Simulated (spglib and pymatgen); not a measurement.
**TaCoNi$_{2}$ in Amm2**

Space group Amm2 (No. 38); a = 4.1471 Å, b = 5.1850 Å, c = 8.8168 Å, α = β = γ = 90.00°

```csv
atom,site,symmetry,x,y,z
Ta,2a,mm2,0.0000,0.0000,0.3378
Ta,2b,mm2,0.5000,0.5000,0.1619
Co,4d,m..,0.0000,0.2374,0.0817
Ni,2a,mm2,0.0000,0.0000,0.8396
Ni,4e,m..,0.5000,0.2623,0.4186
Ni,2b,mm2,0.5000,0.5000,0.6598
```

Q: Decompose the zone-centre vibrations into irreducible representations and say which are IR or Raman active.

A: Point group mm2, 8 atoms in the primitive cell, 24 modes. Γ = 8A1 + 2A2 + 6B1 + 8B2. Acoustic: A1 + B1 + B2. IR active: 7A1 + 5B1 + 7B2. Raman active: 7A1 + 2A2 + 5B1 + 7B2. Silent: none. (Labels as in phonopy's character tables, standard setting.)

Structure: Materials Project mp-1218015, relaxed with DFT. By spglib and pymatgen, symprec 0.01 Å.
